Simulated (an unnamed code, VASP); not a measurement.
## Cross-check of HC7 (armchair C ribbon N=14 H edges) between VASP and the unnamed code

Aim: how closely do two programs agree when they are given the same cell, functional and k mesh? The cell is taken from a series of runs on this material, whose earlier steps may have relaxed, scaled, displaced or heated it; both programs get it as it stands. Other levels of theory on this material are compared in a session of their own.

Program: the unnamed code. Level of theory: plane waves, with VASP 6.6.1 beside it; LDA and PBEsol. Results are calculated unless marked as measured.

### Step 1. The starting structure

The cell holds 32 atoms: 28 C and 4 H. Its edges and angles: a = 24.840 Å, b = 7.000 Å, c = 4.286 Å, α = 90.0°, β = 90.0°, γ = 90.0°. Vacuum lies along a and b. The structure's axis is c.

### Step 2. VASP: single point, LDA

A single point takes one fixed geometry, so differences don't come from the geometry; what else differs is listed under the comparison.

Lines of VASP's logs that name or quote its potential files are left out.

Input file INCAR:

```
SYSTEM = HC7
PREC = Accurate
ENCUT = 520
EDIFF = 1E-06
NELM = 120
ISMEAR = -1
SIGMA = 0.05
LREAL = Auto
ALGO = Normal
GGA = PW92
NBANDS = 80
LORBIT = 11
LWAVE = .FALSE.
LCHARG = .FALSE.
ISIF = 2
LASPH = .TRUE.
GGA_COMPAT = .FALSE.
EFERMI = MIDGAP
KPAR = 4
```

Input file POSCAR:

```
HC7
1.0
   24.8400000000      0.0000000000      0.0000000000
    0.0000000000      7.0000000000      0.0000000000
    0.0000000000      0.0000000000      4.2856127338
C H
28 4
Direct
    0.1784731990      0.5000000000      0.0068663305
    0.2765476410      0.5000000000      0.9998563855
    0.3759547350      0.5000000000      0.9999289185
    0.4751927360      0.5000000000      0.0002329790
    0.5744611060      0.5000000000      0.0000567125
    0.6736295850      0.5000000000      0.0006637870
    0.7730028050      0.5000000000      0.9990319100
    0.1784731990      0.5000000000      0.3264670025
    0.2765476410      0.5000000000      0.3334769475
    0.3759547350      0.5000000000      0.3334044145
    0.4751927360      0.5000000000      0.3331003540
    0.5744611060      0.5000000000      0.3332766205
    0.6736295850      0.5000000000      0.3326695460
    0.7730028050      0.5000000000      0.3343014230
    0.2269971950      0.5000000000      0.4990319100
    0.3263704150      0.5000000000      0.5006637870
    0.4255388940      0.5000000000      0.5000567125
    0.5248072640      0.5000000000      0.5002329790
    0.6240452650      0.5000000000      0.4999289185
    0.7234523590      0.5000000000      0.4998563855
    0.8215268010      0.5000000000      0.5068663305
    0.2269971950      0.5000000000      0.8343014230
    0.3263704150      0.5000000000      0.8326695460
    0.4255388940      0.5000000000      0.8332766205
    0.5248072640      0.5000000000      0.8331003540
    0.6240452650      0.5000000000      0.8334044145
    0.7234523590      0.5000000000      0.8334769475
    0.8215268010      0.5000000000      0.8264670025
    0.8600895220      0.5000000000      0.3867784710
    0.1399104780      0.5000000000      0.4465548620
    0.1399104780      0.5000000000      0.8867784710
    0.8600895220      0.5000000000      0.9465548620
```

Input file KPOINTS:

```
Automatic mesh
0
Gamma
1 1 15
0 0 0
```

The projector-augmented-wave data sets are C and H (LDA family, release 64).

On the command line:

```console
> mpirun -np 4 vasp_std
```

Numbers of over 12 decimals in the logs are rounded to 6 here.

What it wrote:

```text
[banner, memory and clock lines left out]
running    4 mpi-ranks, on    1 nodes
[...]
|                                                                             |
|               ----> ADVICE to this user running VASP <----                  |
|                                                                             |
|     You enforced a specific xc type in the INCAR file but a different       |
|     [... a line on the potential file left out ...]
|     I HOPE YOU KNOW WHAT YOU ARE DOING!                                     |
|                                                                             |

 LDA part: xc-table for (Slater(with rela. corr.)+PW92), standard interpolation
 POSCAR, INCAR and KPOINTS ok, starting setup
[...]
entering main loop
       N       E                     dE             d eps       ncg     rms          rms(c)
DAV:   1     0.851960479470E+03    0.85196E+03   -0.48531E+04  1304   0.117E+03
DAV:   2    -0.181417400986E+03   -0.10334E+04   -0.98600E+03  1824   0.279E+02
DAV:   3    -0.314811029685E+03   -0.13339E+03   -0.13265E+03  1552   0.104E+02
DAV:   4    -0.318861887577E+03   -0.40509E+01   -0.40402E+01  1632   0.222E+01
[...]
DAV:  21    -0.295738003547E+03   -0.32376E-05   -0.36836E-07   976   0.195E-03    0.723E-04
DAV:  22    -0.295738005378E+03   -0.18317E-05   -0.15884E-07   936   0.123E-03    0.156E-04
DAV:  23    -0.295738006105E+03   -0.72609E-06   -0.67670E-08   912   0.682E-04
   1 F= -.29573801E+03 E0= -.29573471E+03  d E =-.658960E-02
```

OUTCAR, selected parts (step 2):

```text
  Total      -14.3495286      0.2647950    -16.4726768      0.0000000      0.0000000      0.0000000
  in kB      -30.8521662      0.5693218    -35.4170354      0.0000000      0.0000000      0.0000000
  external PRESSURE =     -21.8999599 kB  Pullay stress =       0.0000000 kB

 POSITION                                       TOTAL-FORCE (eV/Angst)
 -----------------------------------------------------------------------------------
      4.43327      3.50000      0.02943         0.533928      0.000000      0.263911
      6.86944      3.50000      4.28500        -0.004001     -0.000000     -0.001060
      9.33872      3.50000      4.28531         0.004589      0.000000      0.002926
     11.80379      3.50000      0.00100        -0.001117     -0.000000      0.009512
     14.26961      3.50000      0.00024        -0.001247      0.000000     -0.005026
     16.73296      3.50000      0.00284        -0.006284     -0.000000      0.005847
     19.20139      3.50000      4.28146        -0.036345     -0.000000     -0.029774
      4.43327      3.50000      1.39911         0.533928      0.000000     -0.263911
      6.86944      3.50000      1.42915        -0.004001     -0.000000      0.001060
      9.33872      3.50000      1.42884         0.004589     -0.000000     -0.002926
     11.80379      3.50000      1.42754        -0.001117      0.000000     -0.009512
     14.26961      3.50000      1.42829        -0.001247     -0.000000      0.005026
     16.73296      3.50000      1.42569        -0.006284     -0.000000     -0.005847
     19.20139      3.50000      1.43269        -0.036345     -0.000000      0.029774
[...]
-----------------------------------------------------------------------------------
    total drift:                                0.000000      0.000000      0.000153

  FREE ENERGIE OF THE ION-ELECTRON SYSTEM (eV)
  ---------------------------------------------------
  free  energy   TOTEN  =      -295.7380061046 eV

  energy  without entropy=     -295.7314165066  energy(sigma->0) =     -295.73471131

[... 3 further parts left out ...]
[key lines of the parts left out:]
E-fermi :  -1.1918
```

### Step 3. The unnamed code: single point, LDA

The unnamed code runs on its default PAW (the set named soft_2) files.

The same cell, functional (in two slightly different forms), mesh and smearing now go to the unnamed code, which takes its cutoff from its data sets.

Input file input.yaml:

```yaml
crystal:
  lattice:
    - [24.84, 0.0, 0.0]
    - [0.0, 7.0, 0.0]
    - [0.0, 0.0, 4.2856127338]
  atoms:
    - { symbol: C, position: [0.178473199, 0.5, 0.006866331] }
    - { symbol: C, position: [0.276547641, 0.5, 0.999856386] }
    - { symbol: C, position: [0.375954735, 0.5, 0.999928919] }
    - { symbol: C, position: [0.475192736, 0.5, 0.000232979] }
    - { symbol: C, position: [0.574461106, 0.5, 5.6713e-05] }
    - { symbol: C, position: [0.673629585, 0.5, 0.000663787] }
    - { symbol: C, position: [0.773002805, 0.5, 0.99903191] }
    - { symbol: C, position: [0.178473199, 0.5, 0.326467003] }
    - { symbol: C, position: [0.276547641, 0.5, 0.333476948] }
    - { symbol: C, position: [0.375954735, 0.5, 0.333404415] }
    - { symbol: C, position: [0.475192736, 0.5, 0.333100354] }
    - { symbol: C, position: [0.574461106, 0.5, 0.333276621] }
    - { symbol: C, position: [0.673629585, 0.5, 0.332669546] }
    - { symbol: C, position: [0.773002805, 0.5, 0.334301423] }
    - { symbol: H, position: [0.860089522, 0.5, 0.386778471] }
    - { symbol: H, position: [0.139910478, 0.5, 0.446554862] }
    - { symbol: C, position: [0.226997195, 0.5, 0.49903191] }
    - { symbol: C, position: [0.326370415, 0.5, 0.500663787] }
    - { symbol: C, position: [0.425538894, 0.5, 0.500056713] }
    - { symbol: C, position: [0.524807264, 0.5, 0.500232979] }
    - { symbol: C, position: [0.624045265, 0.5, 0.499928919] }
    - { symbol: C, position: [0.723452359, 0.5, 0.499856386] }
    - { symbol: C, position: [0.821526801, 0.5, 0.506866331] }
    - { symbol: C, position: [0.226997195, 0.5, 0.834301423] }
    - { symbol: C, position: [0.326370415, 0.5, 0.832669546] }
    - { symbol: C, position: [0.425538894, 0.5, 0.833276621] }
    - { symbol: C, position: [0.524807264, 0.5, 0.833100354] }
    - { symbol: C, position: [0.624045265, 0.5, 0.833404415] }
    - { symbol: C, position: [0.723452359, 0.5, 0.833476948] }
    - { symbol: C, position: [0.821526801, 0.5, 0.826467003] }
    - { symbol: H, position: [0.139910478, 0.5, 0.886778471] }
    - { symbol: H, position: [0.860089522, 0.5, 0.946554862] }
kpoints:
  mp_grid: { grid: [1, 1, 15] }
  band_path: { path: ["Γ", Z], npoints: 50 }
scf:
  occupations: { method: fermi_dirac, width: 0.05 }
hamiltonian:
  xc: lda
```

On the command line:

```console
> dft run input.yaml --threads 4 --pin off --max-ram 16384MiB --backend cpu --events-out ev --progress --plain --runs-dir out
```

What it wrote:

```text
Engine: dft, aarch64-unknown-linux-gnu
Pseudopotentials: kind: paw
Pseudopotential: C, paw, valence charge 4, recommended cutoff 420 eV (normal), C.paw
Pseudopotential: H, paw, valence charge 1, recommended cutoff 420 eV (normal), H.paw
Functional definition: SPW92
  exchange = slater_x
  correlation = pw_c
Crystal: 32 atoms, lattice volume = 745.182 Å³
Basis set: ecut = 420 eV, 14595 PW (Γ)
Bands: 90, of which v1, the nominal top of the filled ones, is band 58 counted from 1 (57 counted from 0)
Symmetry: 8 space group operations
Space group: Pmma (ITA 51), of the structure as read, at distance tolerance 9.1e-5 Å
k-points: 8 of 15
Non-local potential: C, projectors of the file, l = 0: 2, l = 1: 2, l = 2: 1
Non-local potential: H, projectors of the file, l = 0: 2, l = 1: 1
PAW form: soft (Blöchl's): semilocal exchange-correlation on the pseudo side does not see the compensation charge
PAW frozen core: C, regenerated for the run's functional, and the local potential with it (the file was generated under x = pbe(κ = 0.804, μ = 0.219515), c = pbe(β = 0.066725))
PAW one-centre angular grid: C, 110 points (default); XC on 64 Gauss nodes
PAW one-centre angular grid: H, 110 points (default); XC on 64 Gauss nodes
Initial density: superposition of atomic densities (neutral atoms: chi_scale 0, normalization atom), corrected by the library's trained network
Initial wavefunctions: pseudopotential atomic-orbital guess
Functional: x = slater, c = lda
SCF iter   1: F=—  HF=-6864.275447 eV  |F-HF|=—  |Δ(HF+E_count)|=         —  Δρ=4.60e-3  dr2=1.98e-1  ethr=1.77e-3  ⟨swp⟩=10.2  Hψ=4318  notcnv=0  defer=131
preconditioner: auto → LDOS  [insulator: Δε(μ)=0.136 eV  Ē_g=14.317 eV  σ=0.050 eV  W_gap=0.59  n_scr=116 (ndim 8)  ℏωp=14.7 eV  f_vac=0.584  D(μ)=0.87/eV (n_scr^D=2)  ε∞_Penn≈2.0  β→1.0]
SCF iter   2: F=—  HF=-6864.303792 eV  |F-HF|=—  |Δ(HF+E_count)|=   2.83e-2  Δρ=2.92e-3  dr2=2.41e-1  ethr=1.71e-4  ⟨swp⟩=3.1  Hψ=1372  notcnv=0  defer=200
SCF iter   3: F=—  HF=-6864.251301 eV  |F-HF|=—  |Δ(HF+E_count)|=   5.25e-2  Δρ=1.37e-3  dr2=3.60e-2  ethr=1.71e-4  ⟨swp⟩=2.5  Hψ=906  notcnv=0  defer=200
SCF iter   4: F=—  HF=-6864.242523 eV  |F-HF|=—  |Δ(HF+E_count)|=   8.78e-3  Δρ=3.97e-4  dr2=1.99e-3  ethr=3.10e-5  ⟨swp⟩=2.0  Hψ=999  notcnv=0  defer=200
SCF iter   5: F=—  HF=-6864.242031 eV  |F-HF|=—  |Δ(HF+E_count)|=   4.91e-4  Δρ=7.03e-5  dr2=4.80e-5  ethr=1.71e-6  ⟨swp⟩=2.0  Hψ=980  notcnv=0  defer=200
SCF iter   6: F=—  HF=-6864.241933 eV  |F-HF|=—  |Δ(HF+E_count)|=   9.81e-5  Δρ=3.04e-5  dr2=1.19e-5  ethr=4.13e-8  ⟨swp⟩=2.0  Hψ=1041  notcnv=0  defer=200
SCF iter   7: F=—  HF=-6864.241934 eV  |F-HF|=—  |Δ(HF+E_count)|=   3.48e-7  Δρ=9.34e-6  dr2=2.68e-7  ethr=1.03e-8  ⟨swp⟩=2.0  Hψ=881  notcnv=0  defer=200
SCF iter   8: F=-6864.241934 eV  HF=-6864.241934 eV  |F-HF|=1.65e-8  |Δ(HF+E_count)|=   7.76e-7  Δρ=2.06e-6  dr2=1.89e-8  ethr=8.62e-11  ⟨swp⟩=27.0  Hψ=5013  notcnv=0
SCF 1 converged in 8 iterations: F = -6864.241934 eV  dr2 = 1.89e-8
  greatest PAW one-centre occupation: 0.671 electrons in one spin orbital (limit 2), on the C atom at site 29 (counted from 0), in its partial waves of l = 0
NSCF: frozen V_eff on 51 k-points
SCF converged after 8 iterations
Free energy (F): -6864.241934 eV
Harris-Foulkes:  -6864.241934 eV  (|F-HF|=1.65e-8)
Internal energy: -6864.235341 eV  (E = F + TS)
E sigma→0 (E₀):  -6864.238638 eV
Entropy (-TS):   -0.006594 eV (-0.206 meV/atom)
Fermi energy:    -0.471692 eV
--- Per-component energies (eV) ---
  E_band       = -1087.190674
  E_kinetic    = 2592.089929
  E_local      = -25917.007327  (includes V_loc(G=0)·N_el)
  E_nonlocal   = 801.327481
  E_hartree    = 11673.204320
  E_xc         = -1360.298397
  E_vxc        = -1693.077497  (∫ρ·V_xc dr)
  E_paw        = -2574.627752  (= ΣΔE_a)
  E_vpaw       = -216.924613  (= ΣTr[D̂ρ^β])
  E_aug_tail   = -0.005077  (compensation charges beyond the density's cutoff)
  E_ewald      = 7919.322172
  E_core_change = 1.759310  (= ΣΔE_core)
  E_smearing   = -0.006594  (= −TS)
  E_closure    = -0.000000  (closes the sum)
  Σ components = -6864.241934   (vs F -6864.241934, Δ=0.00e0)
--- Band table (eV; the first three rows and the last of 8) ---
  k-point 0: bands = [... 54 lower, -1.9337, -1.5719, -1.2694, -0.5425, -0.4009, 0.2774, 0.6389, 0.7896, ... 28 higher]
  k-point 1: bands = [... 54 lower, -2.1272, -1.6273, -1.5153, -1.0081, 0.0519, 0.5308, 0.6636, 1.0040, ... 28 higher]
  k-point 2: bands = [... 54 lower, -2.5762, -2.0343, -1.7709, -1.5429, 0.5520, 0.7389, 1.0561, 1.5220, ... 28 higher]
  k-point 7: bands = [... 54 lower, -3.6399, -3.3335, -3.0018, -2.8683, 1.2843, 1.4364, 1.9128, 2.2750, ... 28 higher]
```

Wall time 42 s (4 threads of Arm Neoverse V2, shared host); peak memory 2.5 GiB.

Reading the cycles: dr2 is the Hartree energy of the density residual (eV), the measure of convergence; HF is the Harris–Foulkes estimate of the energy, which meets the free energy F at convergence.

### Step 4. Differences

Known differences besides the potentials themselves: the cutoff is 420 eV in the unnamed code and 520 eV in VASP (PREC = Accurate, projectors in real space); VASP's log shows a relativistic correction to its local exchange, the unnamed code's none. Total energies have different zeros and are not compared.

Both answers:

| quantity | unnamed code | VASP | difference |
| --- | --- | --- | --- |
| gap on the k mesh (eV) | 0.142 | 0.142 | 0.000 |

A gap on the mesh is an upper bound, since the band edges may lie between its points.

### Step 5. VASP: single point, PBEsol

With cell and atoms fixed, the geometry can't cause a difference; cores, projectors, grids and the points listed under the comparison can.

Changes to INCAR since step 2:

```diff
@@ -9,3 +9,3 @@
 ALGO = Normal
-GGA = PW92
+GGA = PS
 NBANDS = 80
```

POSCAR is that of step 2.

KPOINTS is that of step 2.

The projector-augmented-wave data sets are C and H (PBE family, release 64).

On the command line:

```console
> mpirun -np 4 vasp_std
```

What it wrote:

```text
[banner, memory and clock lines left out]
running    4 mpi-ranks, on    1 nodes
[...]
[... a notice as in an earlier step ...]

 LDA part: xc-table for (Slater+PW92), standard interpolation
 POSCAR, INCAR and KPOINTS ok, starting setup
[...]
entering main loop
       N       E                     dE             d eps       ncg     rms          rms(c)
DAV:   1     0.868753947219E+03    0.86875E+03   -0.48465E+04  1304   0.117E+03
DAV:   2    -0.164453605308E+03   -0.10332E+04   -0.98470E+03  1816   0.279E+02
DAV:   3    -0.298754122434E+03   -0.13430E+03   -0.13354E+03  1552   0.104E+02
DAV:   4    -0.302659603572E+03   -0.39055E+01   -0.38952E+01  1624   0.214E+01
[...]
DAV:  21    -0.282581610292E+03   -0.31747E-05   -0.31262E-07   960   0.173E-03    0.616E-04
DAV:  22    -0.282581611695E+03   -0.14036E-05   -0.10511E-07   912   0.100E-03    0.109E-04
DAV:  23    -0.282581612519E+03   -0.82412E-06   -0.71132E-08   904   0.676E-04
   1 F= -.28258161E+03 E0= -.28257830E+03  d E =-.662347E-02
```

Parts of OUTCAR (step 5):

```text
  Total       -3.5033204      0.2995998     -4.5538826      0.0000000      0.0000000      0.0000000
  in kB       -7.5323048      0.6441537     -9.7910634      0.0000000      0.0000000      0.0000000
  external PRESSURE =      -5.5597382 kB  Pullay stress =       0.0000000 kB

 POSITION                                       TOTAL-FORCE (eV/Angst)
 -----------------------------------------------------------------------------------
      4.43327      3.50000      0.02943         0.219268     -0.000000      0.078497
      6.86944      3.50000      4.28500         0.001851      0.000000      0.004564
      9.33872      3.50000      4.28531         0.003118     -0.000000      0.008068
     11.80379      3.50000      0.00100        -0.001162     -0.000000      0.011257
     14.26961      3.50000      0.00024        -0.002877      0.000000     -0.001336
     16.73296      3.50000      0.00284        -0.003152     -0.000000      0.003105
     19.20139      3.50000      4.28146        -0.026068      0.000000      0.000126
      4.43327      3.50000      1.39911         0.219268     -0.000000     -0.078497
      6.86944      3.50000      1.42915         0.001851     -0.000000     -0.004564
      9.33872      3.50000      1.42884         0.003118     -0.000000     -0.008068
     11.80379      3.50000      1.42754        -0.001162     -0.000000     -0.011257
     14.26961      3.50000      1.42829        -0.002877     -0.000000      0.001336
     16.73296      3.50000      1.42569        -0.003152      0.000000     -0.003105
     19.20139      3.50000      1.43269        -0.026068      0.000000     -0.000126
[...]
-----------------------------------------------------------------------------------
    total drift:                                0.000000      0.000000      0.000137

  FREE ENERGIE OF THE ION-ELECTRON SYSTEM (eV)
  ---------------------------------------------------
  free  energy   TOTEN  =      -282.5816125194 eV

  energy  without entropy=     -282.5749890497  energy(sigma->0) =     -282.57830078

[... 2 parts as in an earlier step ...]

[... 1 further part left out ...]
[key lines of the parts left out:]
E-fermi :  -1.0415
```

### Step 6. The unnamed code: single point, PBEsol

The same cell, functional, mesh and smearing now go to the unnamed code, which takes its cutoff from its data sets.

The cell is taken from a series of runs on this material, whose earlier steps may have relaxed, scaled, displaced or heated it; both programs get it as it stands.

Changes to input.yaml since step 3:

```diff
@@ -44,2 +44,2 @@
 hamiltonian:
-  xc: lda
+  xc: pbesol
```

On the command line:

```console
> dft run input.yaml --threads 4 --pin off --max-ram 16384MiB --backend cpu --events-out ev --progress --plain --runs-dir out
```

What it wrote:

```text
[...]
Crystal: 32 atoms, lattice volume = 745.182 Å³
Basis set: ecut = 420 eV, 14595 PW (Γ)
Bands: 90, of which v1, the nominal top of the filled ones, is band 58 counted from 1 (57 counted from 0)
Symmetry: 8 space group operations
[...]
k-points: 8 of 15
[...]
--- Band table (eV; the first three rows and the last of 8) ---
  k-point 0: bands = [... 54 lower, -1.7354, -1.3689, -1.0686, -0.3365, -0.1960, 0.4881, 0.8493, 1.0061, ... 28 higher]
  k-point 1: bands = [... 54 lower, -1.9287, -1.4252, -1.3145, -0.8051, 0.2606, 0.7423, 0.8754, 1.2208, ... 28 higher]
  k-point 2: bands = [... 54 lower, -2.3773, -1.8344, -1.5702, -1.3420, 0.7646, 0.9542, 1.2700, 1.7403, ... 28 higher]
  k-point 7: bands = [... 54 lower, -3.4428, -3.1369, -2.8055, -2.6726, 1.5165, 1.6683, 2.1463, 2.5093, ... 28 higher]
[key lines of the parts left out:]
SCF converged after 8 iterations
Free energy (F): -6969.241677 eV
Fermi energy:    -0.266225 eV
```

Elapsed: 42 s, on 4 threads of Arm Neoverse V2, shared host; peak memory 2.5 GiB.

### Step 7. Comparison

What differs besides the data sets and the points named for the pairs above, as far as they apply: the unnamed code makes its cores anew for this functional, VASP keeps those of its PBE data sets. Total energies have different zeros and are not compared.

Both answers:

```csv
quantity,unnamed code,VASP,difference
gap on the k mesh (eV),0.140,0.141,0.000
```

A gap on the mesh is an upper bound, since the band edges may lie between its points.

### Step 8. Results

* difference in gap on the k mesh (single point, LDA): -1.6e-4 eV
* difference in gap on the k mesh (single point, PBEsol): -1.4e-4 eV

In words: The difference in gap on the k mesh is -1.6e-4 eV (single point, LDA), within the 0.08 eV picked in this series as the mark of a large difference. 5 further pairs of this series are not shown here. Such differences can come from data sets, numerical settings and the points named under the comparisons, not from the functional's error against experiment.

[Lines on the potential files, build, host, timing and source positions are cut from VASP's logs without a mark.]

[Logs are printed without paths, hosts, clocks, repeated set-up lines and the standing remarks that a program may print on its own settings, such as how far it seeks lower states.]

[Hosts, paths, dates, database ids (printed as entryN), source tags and the programs' standing remarks are cut or masked in the printed files.]

[VASP runs that did not converge can be left out without a line of their own.]
